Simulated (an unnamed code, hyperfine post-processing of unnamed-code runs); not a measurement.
# Reading the 7Li spectrum of LiMnSi2O6

Calculated values: DFT, PBEsol+U, plane-wave PAW, default files (PAW set soft_2), collinear spin, scalar-relativistic (unnamed code), contact and point-dipole shifts scaled to 320 K with Θ = 0 K (a pure Curie law); spin-only moments, above the ordering temperature.

```cif
data_structure
_symmetry_space_group_name_H-M 'P 1'
_symmetry_Int_Tables_number 1
_cell_length_a 6.7074
_cell_length_b 6.7074
_cell_length_c 5.3245
_cell_angle_alpha 106.701
_cell_angle_beta 106.701
_cell_angle_gamma 83.079
_cell_volume 219.57
loop_
_atom_site_label
_atom_site_type_symbol
_atom_site_fract_x
_atom_site_fract_y
_atom_site_fract_z
_atom_site_occupancy
Mn1 Mn 0.10701 0.89299 0.75000 1
Mn2 Mn 0.89299 0.10701 0.25000 1
Si3 Si 0.61392 0.79741 0.74190 1
Si4 Si 0.79741 0.61392 0.24190 1
Si5 Si 0.20259 0.38608 0.75810 1
Si6 Si 0.38608 0.20259 0.25810 1
O7 O 0.79460 0.97694 0.86792 1
O8 O 0.37677 0.88540 0.66017 1
O9 O 0.97694 0.79460 0.36792 1
O10 O 0.64728 0.65893 0.95936 1
O11 O 0.11460 0.62323 0.83983 1
O12 O 0.65893 0.64728 0.45936 1
O13 O 0.34107 0.35272 0.54064 1
O14 O 0.88540 0.37677 0.16017 1
O15 O 0.35272 0.34107 0.04064 1
O16 O 0.02306 0.20540 0.63208 1
O17 O 0.62323 0.11460 0.33983 1
O18 O 0.20540 0.02306 0.13208 1
Li19 Li 0.24702 0.75298 0.25000 1
Li20 Li 0.75298 0.24702 0.75000 1
```

7Li MAS at 7.05 T (116.7 MHz), 30 kHz, 320 K; contact and dipolar shift alone, no orbital or quadrupolar part; lines under 1.5 % of the strongest are left out. NMR lines, with heights relative to the strongest:

| position (ppm) | intensity |
| --- | --- |
| -1165.3 | 1.8 |
| -908.1 | 6.3 |
| -651.0 | 19 |
| -393.8 | 37 |
| -136.7 | 58 |
| 120.4 | 44 |
| 377.6 | 45 |
| 634.7 | 81 |
| 891.9 | 90 |
| 1149.0 | 100 |
| 1406.2 | 56 |
| 1663.3 | 25 |
| 1920.5 | 6.9 |
| 2177.6 | 1.6 |

Q: Find the isotropic shifts among the lines and assign them to the Li sites.

Sidebands are spaced by 257 ppm (the spinning rate over the resonance of 116.7 MHz). An isotropic line need not be the tallest: it is the area-weighted centre of its own family of sidebands, and the one that stays put when the rate is changed. Isotropic shifts: 635 ppm for atom 19 and the 1 atom equivalent to it (3 Mn through links of 92 to 96° (6)), reduced anisotropy -1406 ppm.

Wall times in the study that this comes from, which may hold more runs than are used here (unnamed code, LiMnSi2O6, 20 atoms, k-mesh 3×3×4, cutoff 420 eV), all on 4 threads of Arm Neoverse V2, shared host:

| run | level | runs | wall time |
| --- | --- | --- | --- |
| relaxation of atoms and fields at the nuclei | PBEsol+U, spin-polarised | 1 | 51 s |
| SCF and fields at the nuclei | PBEsol+U, spin-polarised | 3 | 12 to 19 s each |
| SCF and fields at the nuclei | PBEsol, spin-polarised | 1 | 11 s |
| SCF and fields at the nuclei (altered settings) | PBEsol+U, spin-polarised | 1 | 14 s |

[Logs are printed without paths, hosts, clocks, repeated set-up lines and the standing remarks that a program may print on its own settings, such as how far it seeks lower states.]

[Hosts, paths, dates, database ids (printed as entryN), source tags and the programs' standing remarks are cut or masked in the printed files.]
